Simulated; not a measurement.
# S on Au(111): change of the work function

How does S on the fcc site change the work function of Au(111) as the layer fills?

Method: plane-wave DFT, PBE, built-in PAW.

Report form: the programs' logs are mostly left out.

### 1. The starting structure

The cell holds 4 atoms: 4 Au. Its edges and angles: a = 2.885 Å, b = 2.885 Å, c = 25.067 Å, α = 90.0°, β = 90.0°, γ = 60.0°. Vacuum lies along c.

### 2. The clean slab

The bare slab comes first, as the zero from which every change is counted. The two lowest layers are held at bulk places and the upper ones relax. The dipole correction removes the false field that a one-sided slab makes across the periodic vacuum, so each face gets a flat vacuum level of its own.

File input.yaml:

```yaml
crystal:
  lattice:
    - [2.8849956672, 0.0, 0.0]
    - [1.4424978336, 2.4984795376, 0.0]
    - [0.0, 0.0, 25.0667672949]
  atoms:
    - { symbol: Au, position: [0.0, 0.0, 0.3590411118] }
    - { symbol: Au, position: [0.3333333333, 0.3333333333, 0.4530137039] }
    - { symbol: Au, position: [0.6666666667, 0.6666666667, 0.5469862961] }
    - { symbol: Au, position: [0.0, 0.0, 0.6409588882] }
kpoints:
  mp_grid: { grid: [12, 12, 1] }
hamiltonian:
  xc: pbe
scf:
  occupations: { method: fermi_dirac, width: 0.1 }
  convergence: { dr2_threshold: 1.0e-08 }
efield:
  axis: 3
  dipole_correction: true
  ramp_position: 0.97
  ramp_width: 0.06
relax:
  f_tol: 0.02
  max_steps: 60
  constraints: [{ sites: [0, 1] }]
output:
  write_potential: true
  write_density: true
  volumetric_format: npy
```

On the command line:

```sh
$ dft run input.yaml --threads 4 --pin off --max-ram 16384MiB --backend cpu --events-out ev --progress --plain --runs-dir out
```

Elapsed: 15 s, on 4 threads of Arm Neoverse V1, shared host; peak memory 0.51 GiB; 57 s of CPU time.

The steps of the relaxation:

```csv
step,energy less that of the first step (eV),largest force component (eV/Å)
1,0.0000,0.4529
2,-0.0379,0.1601
3,-0.0404,0.0334
4,-0.0405,0.0003
```

The run keeps the 6 symmetry operations that it works with, so distortions that break them were not tested.

The atoms that moved most (Å):

```csv
atom,dx,dy,dz,length
Au4,0.000,0.000,0.225,0.225
Au3,0.000,0.000,0.081,0.081
```

The relaxed structure:

```xyz
4
Lattice="2.8850 0.0000 0.0000 1.4425 2.4985 0.0000 0.0000 0.0000 25.0668" Properties=species:S:1:pos:R:3
Au    0.0000    0.0000    9.0000
Au    1.4425    0.8328   11.3556
Au    2.8850    1.6657   13.7926
Au    0.0000    0.0000   16.2921
```

This step gave:

- energy at zero smearing: -52596.6482 eV
- work function, upper face: 5.161 eV
- work function, lower face: 5.089 eV
- dipole along the normal: -0.002856 e·Å
- step between the vacuum levels: 0.07171 eV

Running mean over 2.356 Å of the planar mean; the ramp of the sawtooth is left out. Table of electron's electrostatic potential energy less the Fermi level by z:

```csv
z (Å),electron's electrostatic potential energy less the Fermi level (eV)
3.5,5.09
4.0,5.09
4.5,5.09
5.0,5.09
5.5,5.07
6.0,5.03
6.5,4.84
7.0,4.02
7.5,1.06
8.0,-3.47
8.5,-7.10
9.0,-8.30
9.5,-8.57
10.0,-8.66
10.5,-8.70
11.0,-8.73
11.5,-8.66
12.0,-8.28
12.5,-8.00
13.0,-8.13
13.5,-8.52
14.0,-8.47
14.5,-7.78
15.0,-7.31
15.5,-7.54
16.0,-8.13
16.5,-7.87
17.0,-5.77
17.5,-1.46
18.0,2.69
18.5,4.60
19.0,5.02
19.5,5.13
20.0,5.15
20.5,5.16
21.0,5.16
21.5,5.16
22.0,5.16
```

The relaxation took 4 steps and lowered the energy by 0.040 eV; the largest force on the free atoms ends at 3.3e-4 eV/Å.

The work function of the upper face is 5.16 eV.

### 3. The covered slab, k-mesh 4×4×1, coverage 0.111 ML

System of this step: Au36S (S/Au(111)). The cell holds 37 atoms: 36 Au and 1 S. Its edges and angles: a = 8.655 Å, b = 8.655 Å, c = 27.133 Å, α = 90.0°, β = 90.0°, γ = 60.0°. Vacuum lies along c.

The clean slab as it ended is repeated in the plane and the adsorbate is set on one face; the cell's size fixes the coverage, and the k-mesh shrinks with it to keep the sampling density about even. Adsorbate and upper layers relax, since the dipole depends on the height.

File input.yaml:

```yaml
crystal:
  lattice:
    - [8.6549870016, 0.0, 0.0]
    - [4.3274935008, 7.4954386128, 0.0]
    - [0.0, 0.0, 27.1325821463]
  atoms:
    - { symbol: Au, position: [0.0, 0.0, 0.3317045149] }
    - { symbol: Au, position: [0.1111111111, 0.1111111111, 0.4185222415] }
    - { symbol: Au, position: [0.2222222222, 0.2222222222, 0.5083406596] }
    - { symbol: Au, position: [0.0, 0.0, 0.6004621817] }
    - { symbol: Au, position: [0.0, 0.3333333333, 0.3317045149] }
    - { symbol: Au, position: [0.1111111111, 0.4444444444, 0.4185222415] }
    - { symbol: Au, position: [0.2222222222, 0.5555555556, 0.5083406596] }
    - { symbol: Au, position: [0.0, 0.3333333333, 0.6004621817] }
[... 25 atom lines left out ...]
    - { symbol: Au, position: [0.7777777778, 0.7777777778, 0.4185222415] }
    - { symbol: Au, position: [0.8888888889, 0.8888888889, 0.5083406596] }
    - { symbol: Au, position: [0.6666666667, 0.6666666667, 0.6004621817] }
    - { symbol: S, position: [0.1111111111, 0.1111111111, 0.6682954851] }
kpoints:
  mp_grid: { grid: [4, 4, 1] }
hamiltonian:
  xc: pbe
scf:
  occupations: { method: fermi_dirac, width: 0.1 }
  convergence: { dr2_threshold: 1.0e-08 }
efield:
  axis: 3
  dipole_correction: true
  ramp_position: 0.97
  ramp_width: 0.06
relax:
  f_tol: 0.02
  max_steps: 60
  constraints:
    - { sites: [0, 1, 4, 5, 8, 9, 12, 13, 16, 17, 20, 21, 24, 25, 28, 29, 32, 33] }
output:
  write_potential: true
  write_density: true
  volumetric_format: npy
```

Run time: 15 min. Hardware: 4 threads; peak memory 12 GiB; 45 min of CPU time.

Relaxation path:

```csv
step,energy less that of the first step (eV),largest force component (eV/Å)
1,0.0000,0.7074
2,-0.1261,0.7847
3,-0.2331,0.1018
4,-0.2378,0.0254
5,-0.2391,0.0029
```

Forces are held to the 6 operations that the run works with; a distortion that breaks them can't arise in this run.

The atoms that moved most (Å):

```csv
atom,dx,dy,dz,length
S37,0.000,0.000,-0.154,0.154
Au16,0.108,-0.062,0.082,0.149
Au4,-0.108,-0.062,0.082,0.149
Au8,0.000,0.124,0.082,0.149
Au24,0.000,-0.030,-0.062,0.069
Au20,0.026,0.015,-0.062,0.069
Au32,-0.026,0.015,-0.062,0.069
Au11,0.000,0.015,0.036,0.039
```

Final coordinates:

```xyz
37
Lattice="8.6550 0.0000 0.0000 4.3275 7.4954 0.0000 0.0000 0.0000 27.1326" Properties=species:S:1:pos:R:3
Au    0.0000    0.0000    9.0000
Au    1.4425    0.8328   11.3556
Au    2.8718    1.6580   13.8287
Au   -0.1077   -0.0622   16.3741
Au    1.4425    2.4985    9.0000
Au    2.8850    3.3313   11.3556
Au    4.3186    4.1693   13.7668
Au    1.4425    2.6228   16.3741
Au    2.8850    4.9970    9.0000
Au    4.3275    5.8298   11.3556
Au    5.7700    6.6779   13.8287
Au    2.8836    4.9978   16.2641
Au    2.8850    0.0000    9.0000
Au    4.3275    0.8328   11.3556
Au    5.7700    1.6554   13.7668
Au    2.9927   -0.0622   16.3741
Au    4.3275    2.4985    9.0000
Au    5.7700    3.3313   11.3556
Au    7.2214    4.1693   13.7668
Au    4.3538    2.5137   16.2302
Au    5.7700    4.9970    9.0000
Au    7.2125    5.8298   11.3556
Au    8.6336    6.6750   13.8167
Au    5.7700    4.9666   16.2302
Au    5.7700    0.0000    9.0000
Au    7.2125    0.8328   11.3556
Au    8.6682    1.6580   13.8287
Au    5.7700   -0.0016   16.2641
Au    7.2125    2.4985    9.0000
Au    8.6550    3.3313   11.3556
Au   10.0975    4.1394   13.8167
Au    7.1862    2.5137   16.2302
Au    8.6550    4.9970    9.0000
Au   10.0975    5.8298   11.3556
Au   11.5614    6.6750   13.8167
Au    8.6564    4.9978   16.2641
S     1.4425    0.8328   17.9783
```

This step gave:

| Property | Result |
| --- | --- |
| energy at zero smearing | -474272.2115 eV |
| work function, upper face | 5.284 eV |
| work function, lower face | 5.132 eV |
| dipole along the normal | -0.05461 e·Å |
| step between the vacuum levels | 0.1523 eV |

Running mean over 2.356 Å of the planar mean; the ramp of the sawtooth is left out. Table of electron's electrostatic potential energy less the Fermi level by z:

```csv
z (Å),electron's electrostatic potential energy less the Fermi level (eV)
3.5,5.13
4.0,5.13
4.5,5.13
5.0,5.13
5.5,5.12
6.0,5.07
6.5,4.88
7.0,4.06
7.5,1.11
8.0,-3.43
8.5,-7.05
9.0,-8.27
9.5,-8.54
10.0,-8.63
10.5,-8.69
11.0,-8.72
11.5,-8.64
12.0,-8.21
12.5,-7.88
13.0,-8.02
13.5,-8.46
14.0,-8.47
14.5,-7.87
15.0,-7.44
15.5,-7.65
16.0,-8.23
16.5,-8.18
17.0,-6.36
17.5,-2.31
18.0,1.78
18.5,3.78
19.0,4.51
19.5,4.97
20.0,5.21
20.5,5.27
21.0,5.28
21.5,5.28
22.0,5.28
22.5,5.28
23.0,5.28
23.5,5.28
24.0,5.28
```

The relaxation took 5 steps and lowered the energy by 0.24 eV; the largest force on the free atoms ends at 0.0029 eV/Å.

The covered face has 5.28 eV, +0.12 eV against the clean one; the bare back face has moved by +0.04 eV, a measure of how thin the slab is.

### 4. The covered slab, k-mesh 6×6×1, coverage 0.25 ML

System of this step: Au16S (S/Au(111)). The cell holds 17 atoms: 16 Au and 1 S. Its edges and angles: a = 5.770 Å, b = 5.770 Å, c = 27.133 Å, α = 90.0°, β = 90.0°, γ = 60.0°. Vacuum lies along c.

Another coverage, to see how the dipoles act on each other as their distance changes.

File input.yaml:

```yaml
crystal:
  lattice:
    - [5.7699913344, 0.0, 0.0]
    - [2.8849956672, 4.9969590752, 0.0]
    - [0.0, 0.0, 27.1325821463]
  atoms:
    - { symbol: Au, position: [0.0, 0.0, 0.3317045149] }
    - { symbol: Au, position: [0.1666666667, 0.1666666667, 0.4185222415] }
    - { symbol: Au, position: [0.3333333333, 0.3333333333, 0.5083406596] }
    - { symbol: Au, position: [0.0, 0.0, 0.6004621817] }
    - { symbol: Au, position: [0.0, 0.5, 0.3317045149] }
    - { symbol: Au, position: [0.1666666667, 0.6666666667, 0.4185222415] }
    - { symbol: Au, position: [0.3333333333, 0.8333333333, 0.5083406596] }
    - { symbol: Au, position: [0.0, 0.5, 0.6004621817] }
    - { symbol: Au, position: [0.5, 0.0, 0.3317045149] }
    - { symbol: Au, position: [0.6666666667, 0.1666666667, 0.4185222415] }
    - { symbol: Au, position: [0.8333333333, 0.3333333333, 0.5083406596] }
    - { symbol: Au, position: [0.5, 0.0, 0.6004621817] }
    - { symbol: Au, position: [0.5, 0.5, 0.3317045149] }
    - { symbol: Au, position: [0.6666666667, 0.6666666667, 0.4185222415] }
    - { symbol: Au, position: [0.8333333333, 0.8333333333, 0.5083406596] }
    - { symbol: Au, position: [0.5, 0.5, 0.6004621817] }
    - { symbol: S, position: [0.1666666667, 0.1666666667, 0.6682954851] }
kpoints:
  mp_grid: { grid: [6, 6, 1] }
hamiltonian:
  xc: pbe
scf:
  occupations: { method: fermi_dirac, width: 0.1 }
  convergence: { dr2_threshold: 1.0e-08 }
efield:
  axis: 3
  dipole_correction: true
  ramp_position: 0.97
  ramp_width: 0.06
relax:
  f_tol: 0.02
  max_steps: 60
  constraints: [{ sites: [0, 1, 4, 5, 8, 9, 12, 13] }]
output:
  dos: { projected: true, e_range: [-8, 4] }
  write_potential: true
  write_density: true
  volumetric_format: npy
  elf: true
```

It took 2.9 min on 4 threads; peak memory 3.3 GiB.

Step by step:

```csv
step,energy less that of the first step (eV),largest force component (eV/Å)
1,0.0000,0.7933
2,-0.0972,1.2181
3,-0.2361,0.3023
4,-0.2430,0.0267
5,-0.2433,0.0054
```

The run keeps the 6 symmetry operations that it works with, so distortions that break them were not tested.

The atoms that moved most (Å):

```csv
atom,dx,dy,dz,length
Au15,0.000,0.000,0.223,0.223
Au16,0.000,0.000,-0.214,0.214
Au4,-0.052,-0.030,0.113,0.128
Au8,0.000,0.060,0.113,0.128
Au12,0.052,-0.030,0.113,0.128
S17,0.000,0.000,-0.076,0.076
Au3,-0.013,-0.008,-0.026,0.030
Au7,0.000,0.015,-0.026,0.030
```

Final coordinates:

```xyz
17
Lattice="5.7700 0.0000 0.0000 2.8850 4.9970 0.0000 0.0000 0.0000 27.1326" Properties=species:S:1:pos:R:3
Au    0.0000    0.0000    9.0000
Au    1.4425    0.8328   11.3556
Au    2.8717    1.6580   13.7669
Au   -0.0522   -0.0302   16.4048
Au    1.4425    2.4985    9.0000
Au    2.8850    3.3313   11.3556
Au    4.3275    4.1794   13.7669
Au    1.4425    2.5588   16.4048
Au    2.8850    0.0000    9.0000
Au    4.3275    0.8328   11.3556
Au    5.7832    1.6580   13.7669
Au    2.9372   -0.0302   16.4048
Au    4.3275    2.4985    9.0000
Au    5.7700    3.3313   11.3556
Au    7.2125    4.1641   14.0152
Au    4.3275    2.4985   16.0779
S     1.4425    0.8328   18.0568
```

Numbers from this step:

```yaml
energy_at_zero_smearing: -211289.0039 eV
work_function_upper_face: 5.315 eV
work_function_lower_face: 5.134 eV
dipole_along_the_normal: -0.02884 e·Å
step_between_the_vacuum_levels: 0.1810 eV
```

The density of states has structure finer than the step of the table below, so its rows give means over 0.25 eV, whole bins alone (the curve runs from -8 to 1.98 eV). Peaks (eV: height): -4.780: 52.9, -4.720: 56.7, -4.540: 52.8, -4.300: 56.7, -4.000: 74.8, -3.610: 64.9, -3.280: 64.8.

Density of states against energy, zero at the Fermi level; means over each step:

```csv
energy (eV),density of states (states/eV a cell)
-7.75,3.08
-7.50,2.82
-7.25,3.02
-7.00,11.1
-6.75,10.9
-6.50,19.5
-6.25,23.4
-6.00,31.1
-5.75,22.3
-5.50,29.1
-5.25,18.8
-5.00,31.4
-4.75,37.4
-4.50,39.8
-4.25,40.5
-4.00,37.6
-3.75,31.4
-3.50,33.0
-3.25,36.3
-3.00,36.8
-2.75,36.3
-2.50,32.7
-2.25,39.6
-2.00,35.0
-1.75,17.3
-1.50,8.93
-1.25,8.62
-1.00,9.94
-0.75,3.33
-0.50,6.47
-0.25,4.18
0.00,8.18
0.25,2.34
0.50,7.20
0.75,3.61
1.00,5.22
1.25,5.56
1.50,5.69
1.75,4.44
```

Projected DOS per atom over height of the atomic layer and energy from the Fermi level. Layers: Au4 Au4 Au4 Au4 S from below.

Ten even steps from '0' (0.06 states/eV) to '9' (3.05 states/eV), each cell a mean:
```
00000
00001
00000
00001
01001
00002
00014
11112
55531
98751
85681
74771
74571
98771
67772
45763
34462
57642
25431
12110
00000
00000
```
Columns: height of the atomic layer (Å) from 9 to 18.1 (not evenly spaced); rows upwards: energy from the Fermi level (eV) from -7.96 to 1.95.

Electrostatic potential energy in the ca plane at fractional y = 0.167, with atoms of Au and S within 0.2 Å of it. With pseudopotentials it is smooth inside the atoms' cores, unlike the true potential.

Ten even steps from '0' (-39 eV) to '9' (9 eV), each cell a mean:
```
47899888998634689875468999999999999999999999
47898888998644689875468999999999999999999999
78887435898766899987679999999999999999999999
89973000589988999998899999999999999999999999
99861000389999999999999999999999999999999999
99861000389999999999999999999999999999999999
88985113689888899987789999999999999999999999
57898767898755789875578999999999999999999999
47899888998633689875468999999999999999999999
57898767898755789986678888999999999999999999
88985113689877899988887534699999999999999999
99861000389999999999985111389999999999999999
99860000389999999999985122279999999999999999
89872000589888999998886211589999999999999999
78887445898766899987778766899999999999999999
```
Columns run along c (16.0 Å, from fractional 0.34 to 0.93 of the cell; values clipped at the 3rd and 97th percentile), rows up along a (5.8 Å). Atoms in or near the plane, at fractional coordinates: Au at (0.42, 0.17), Au at (0.42, 0.67), S at (0.67, 0.17).

Valence density in the ca plane at fractional y = 0.167, with atoms of Au and S within 0.2 Å of it. It is the smooth field of the valence electrons, not physical close to the nuclei.

Values in units of 1e0 e/Å³, 8 rows by 16 columns, each cell a mean:
```
0.8 0.2 0.3 0.2 1.4 0.5 0.4 1.2 0.3 0.1 0.0 0.0 0.0 0.0 0.0 0.0
0.4 1.1 2.9 0.3 0.6 0.3 0.3 0.5 0.1 0.0 0.0 0.0 0.0 0.0 0.0 0.0
0.2 3.4 9.7 0.6 0.2 0.1 0.1 0.2 0.1 0.0 0.0 0.0 0.0 0.0 0.0 0.0
0.4 1.2 3.3 0.3 0.5 0.3 0.3 0.5 0.1 0.0 0.0 0.0 0.0 0.0 0.0 0.0
0.8 0.2 0.3 0.2 1.4 0.5 0.4 1.2 0.3 0.1 0.0 0.0 0.0 0.0 0.0 0.0
0.4 1.1 2.9 0.3 0.6 0.3 0.2 0.5 0.7 0.6 0.1 0.0 0.0 0.0 0.0 0.0
0.2 3.4 9.7 0.6 0.2 0.1 0.1 0.3 0.8 0.8 0.1 0.0 0.0 0.0 0.0 0.0
0.4 1.2 3.4 0.4 0.5 0.3 0.2 0.5 0.7 0.6 0.1 0.0 0.0 0.0 0.0 0.0
```
Columns run along c (16.0 Å, from fractional 0.34 to 0.93 of the cell), rows up along a (5.8 Å). Atoms in or near the plane, at fractional coordinates: Au at (0.42, 0.17), Au at (0.42, 0.67), S at (0.67, 0.17).

ELF in the ca plane at fractional y = 0.167, with atoms of Au and S within 0.2 Å of it. It is the smooth field of the valence electrons, not physical close to the nuclei.

Ten even steps from '0' (0.00) to '9' (0.90), each cell a mean:
```
43212222222344321234432467653100000000000000
43212222222344321234432222221000000000000000
32223443222333221123332210000000000000000000
22235665422222211122222100000000000000000000
22235776422222111112221100000000000000000000
22235676422222111112221100000000000000000000
22224555322222211122332110000000000000000000
33222332222344321233432211110000000000000000
43212222122444321234432344432100000000000000
33222333222344321233323678875210000000000000
22224555322223211122236889997410000000000000
22235676422222210111247635998520000000000000
22235776422222110011247403998520000000000000
22235665422222211112237768998520000000000000
32223443222233321123324799986310000000000000
```
Columns run along c (16.0 Å, from fractional 0.34 to 0.93 of the cell), rows up along a (5.8 Å). Atoms in or near the plane, at fractional coordinates: Au at (0.42, 0.17), Au at (0.42, 0.67), S at (0.67, 0.17).

The relaxation took 5 steps and lowered the energy by 0.24 eV; the largest force on the free atoms ends at 0.0054 eV/Å.

By hand: a sheet of dipoles makes a step −p/(ε₀A) in the electron's potential. With e/ε₀ = 180.95 V·Å, p = -0.02884 e·Å and A = 28.83 Å², that is −180.95 × (-0.02884) / 28.83 = +0.181 eV, and the two vacuum levels of the run differ by +0.181 eV.

The covered face has 5.32 eV, +0.15 eV against the clean one; the bare back face has moved by +0.04 eV, a measure of how thin the slab is.

(Part 1 of 2 ends here.)

[Logs are printed without paths, hosts, clocks, repeated set-up lines and the standing remarks that a program may print on its own settings, such as how far it seeks lower states.]

[Hosts, paths, dates, database ids (printed as entryN), source tags and the programs' standing remarks are cut or masked in the printed files.]

[Maps of the electrostatic potential energy from the program leave out the sawtooth potential of an applied field or a dipole correction, so their vacuum need not be flat; planar profiles and work functions include it.]
